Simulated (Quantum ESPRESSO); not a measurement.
Field gradients of K2LiYCl6 from PBE PAW (JTH datasets; density from pw.x of a modified build of Quantum ESPRESSO, gradients reconstructed from it by a script), 25 Ha, k-mesh 4×4×4 through Γ:

```
CELL_PARAMETERS angstrom
      0.00000     5.25325     5.09721
      5.25325     0.00000     5.09721
      5.25325     5.25325     0.00000
ATOMIC_POSITIONS crystal
  K  0.75000 0.75000 0.75000
  K  0.25000 0.25000 0.25000
  Li 0.50000 0.50000 0.50000
  Y  0.00000 0.00000 0.00000
  Cl 0.74960 0.25040 0.25040
  Cl 0.25040 0.74960 0.74960
  Cl 0.25040 0.74960 0.25040
  Cl 0.74960 0.25040 0.74960
  Cl 0.25631 0.25631 0.74369
  Cl 0.74369 0.74369 0.25631
```
The cell was made here from a computed Materials Project entry: strained by -2 % along the cube axis and by +1 % across it, atoms relaxed (PBE without dispersion, pw.x of Quantum ESPRESSO, symmetry kept). The parent is K2LiYCl6 in Fm-3m; whether this form has been observed was not checked. Stability against distortions was not tested. The run has no spin polarisation.

Vzz is the sum of three terms, each taken along its main axis: the smooth valence density, the ions (nucleus and frozen core) with the augmentation charges of all other spheres, and the all-electron minus smooth density in the atom's own sphere. The split hangs on the datasets.  Cores are frozen. Against all-electron runs on small test molecules, this scheme's |Vzz| missed by −3 to −9 % on Cl. Y had no test against all-electron runs.

```csv
site,smooth valence density,ions and other spheres,own sphere,Vzz (a.u.)
Y (atom 4),-0.006,0.006,?,?
"Cl1 (atoms 5, 6, 7, 8)",-0.175,0.197,?,?
"Cl2 (atoms 9, 10)",-0.185,0.207,?,?
```

**Question.** What belongs in the gaps?

**Answer.** 
- Y (atom 4), own sphere: -0.053
- Y (atom 4), Vzz (a.u.): -0.053
- Cl1 (atoms 5, 6, 7, 8), own sphere: 0.385
- Cl1 (atoms 5, 6, 7, 8), Vzz (a.u.): 0.407
- Cl2 (atoms 9, 10), own sphere: 0.409
- Cl2 (atoms 9, 10), Vzz (a.u.): 0.431
